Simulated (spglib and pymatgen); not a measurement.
A powder of Fe₂Mo₄C is cubic.

Simulated powder pattern, Cu Kα, λ = 1.54184 Å (kinematic, ideal powder, no thermal factors, no anomalous dispersion; the 18 strongest lines at most, above 1 %, up to 2θ = 90°):

```
2θ (°)  I/Imax (%)
------  ----------
34.49           26
38.92           41
41.39          100
45.25           31
47.45          2.6
48.16          5.8
53.63          8.6
58.11          3.8
62.98          4.0
67.65          9.3
70.48           36
72.16           10
72.72          2.9
76.57          4.2
85.16           18
87.82          4.2
89.41          4.0
89.94          5.7
```

Task: What lattice and cell parameters give these lines?

Result: Centring F, a = b = c = 11.336 Å, α = β = γ = 90.00°. Lines: 34.49° (331), 38.92° (422), 41.39° (511)+(333), 45.25° (440), 47.45° (531), 48.16° (442), 53.63° (622), 58.11° (551)+(711), 62.98° (553)+(731), 67.65° (733), 70.48° (822)+(660), 72.16° (555)+(751), 72.72° (662), 76.57° (753)+(911), 85.16° (933)+(771), 87.82° (10 2 0)+(862), 89.41° (951)+(773), 89.94° (10 2 2)+(666). The structure behind the pattern has space group Fd-3m, origin choice 1 (No. 227); the lines alone need not fix it.

Coordinates from mp-669355 of the Materials Project (computed, not measured). Worked out with spglib and pymatgen to 0.01 Å.
